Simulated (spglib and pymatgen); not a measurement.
## RbLu(SO₄)₂ structure problem

```yaml
crystal:
  lattice:
    - [8.90517, 0.00000, 0.00000]
    - [0.00000, 5.11676, 0.00000]
    - [-0.70980, 0.00000, 7.68207]
  atoms:
    - { symbol: Rb, position: [0.50000, 0.18861, 0.75000] }
    - { symbol: Rb, position: [0.50000, 0.81139, 0.25000] }
    - { symbol: Lu, position: [0.00000, 0.89537, 0.25000] }
    - { symbol: Lu, position: [0.00000, 0.10463, 0.75000] }
    - { symbol: S, position: [0.78899, 0.32099, 0.34490] }
    - { symbol: S, position: [0.21101, 0.67901, 0.65510] }
    - { symbol: S, position: [0.21101, 0.32099, 0.15510] }
    - { symbol: S, position: [0.78899, 0.67901, 0.84490] }
    - { symbol: O, position: [0.17029, 0.40700, 0.70068] }
    - { symbol: O, position: [0.82971, 0.59300, 0.29932] }
    - { symbol: O, position: [0.82971, 0.40700, 0.79932] }
    - { symbol: O, position: [0.17029, 0.59300, 0.20068] }
    - { symbol: O, position: [0.64627, 0.68284, 0.92274] }
    - { symbol: O, position: [0.35373, 0.31716, 0.07726] }
    - { symbol: O, position: [0.35373, 0.68284, 0.57726] }
    - { symbol: O, position: [0.64627, 0.31716, 0.42274] }
    - { symbol: O, position: [0.08090, 0.20408, 0.03791] }
    - { symbol: O, position: [0.91910, 0.79592, 0.96209] }
    - { symbol: O, position: [0.91910, 0.20408, 0.46209] }
    - { symbol: O, position: [0.08090, 0.79592, 0.53791] }
    - { symbol: O, position: [0.21420, 0.14861, 0.31244] }
    - { symbol: O, position: [0.78580, 0.85139, 0.68756] }
    - { symbol: O, position: [0.78580, 0.14861, 0.18756] }
    - { symbol: O, position: [0.21420, 0.85139, 0.81244] }
```

Question: Give the reciprocal lattice vectors (with 2π) and the volume of the Brillouin zone.

Answer: rows in 1/Å:
```
0.7056  0.0000  0.0652
0.0000  1.2280  0.0000
0.0000  0.0000  0.8179
```

Zone volume 0.7086 Å⁻³.

Question: How many irreducible k-points remain of a Γ-centred 4×8×6 mesh, with time reversal?

Answer: 70 of 192.

Coordinates from mp-554774 of the Materials Project (computed, not measured). (spglib and pymatgen; tolerance 0.01 Å.)
